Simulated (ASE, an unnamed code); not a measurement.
One thermal frame of SnO2 (rutile type), cell Sn24O48, begun in the crystal structure [in the CHGNet run: it stayed crystalline; mean temperature 301 K (target 300 K); density 6.56 g/cm³, volume +7 % from the start crystal's], 300 K, computed in the unnamed code (plane waves, PAW) at several levels on the same positions and k-sampling (Γ only); no spin polarisation or spin-orbit coupling.

Warnings of the PBEsol run: pseudo functional mismatch. Warnings of the LDA run: pseudo functional mismatch. 

The frame comes from MD with CHGNet (ASE). The base level is PBE (cutoff 420 eV), whose static pressure on this k-sampling is -1.1 GPa. On the run's last frame a denser k-mesh moved the forces by 0.013 eV/Å rms, the static pressure by 0.34 GPa and the free energy by -18 meV/atom, which is about how far such values are converged. CHGNet's forces on these frames are only 0.73 times the DFT ones, so the atoms are displaced more than DFT's own dynamics would at this temperature. That check is the base level's. Differences between levels on one k-sampling err less than the absolute values. Cutoffs of the other levels: 500 eV for r2SCAN, the files' default (420 eV for most) otherwise. Volume per atom 12.72 Å³.

```json
[
 {"level": "PBE", "static pressure less the base's (GPa)": "0", "rms force change from the base (eV/Å)": "0", "gap at the supercell's Γ (eV)": "0.48", "cost": "(base)"},
 {"level": "r2SCAN", "static pressure less the base's (GPa)": "-7.6", "rms force change from the base (eV/Å)": "0.05", "gap at the supercell's Γ (eV)": "1.10", "cost": "around 90 core-seconds (rough)"},
 {"level": "PBEsol", "static pressure less the base's (GPa)": "-5.7", "rms force change from the base (eV/Å)": "0.04", "gap at the supercell's Γ (eV)": "0.39", "cost": "roughly 27 core-seconds"},
 {"level": "LDA", "static pressure less the base's (GPa)": "-10.7", "rms force change from the base (eV/Å)": "0.09", "gap at the supercell's Γ (eV)": "0.35", "cost": "about 24 core-seconds (a rough figure)"}
]
```

The unnamed code is a program for electronic structure.
